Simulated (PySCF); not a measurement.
Gas-phase reaction: S₂ + 6 SnF₂ ⇌ 2 SnS + 4 SnF₃

Computed with PySCF and rigid-rotor harmonic-oscillator thermochemistry at 1 bar. † marks an energy on the PBE0/def2-TZVP geometry and frequencies; other levels use their own. Open shells (unrestricted): S₂ (multiplicity 3), SnF₃ (multiplicity 2); the rest are closed-shell singlets. Sn: scalar-relativistic def2 core potential, no spin-orbit coupling. SnF₃: computed as isolated molecules; such fragments, hydroxides, amides, oligomers or adducts are transient or little studied in the gas.

PBE0/def2-TZVP gives ΔH°(298 K) = 441 kJ.

What do r2SCAN/def2-TZVP†, PBE/def2-SVP, BLYP/def2-TZVP† give?

r2SCAN/def2-TZVP†: 415 kJ; PBE/def2-SVP: 419 kJ; BLYP/def2-TZVP†: 526 kJ. For scale, ΔH°(298 K) is 441 kJ at this level, 468 kJ at ωB97M-V/def2-TZVP†, and runs from 329 to 526 kJ over the 17 levels computed († marks an energy on the PBE0/def2-TZVP geometry).
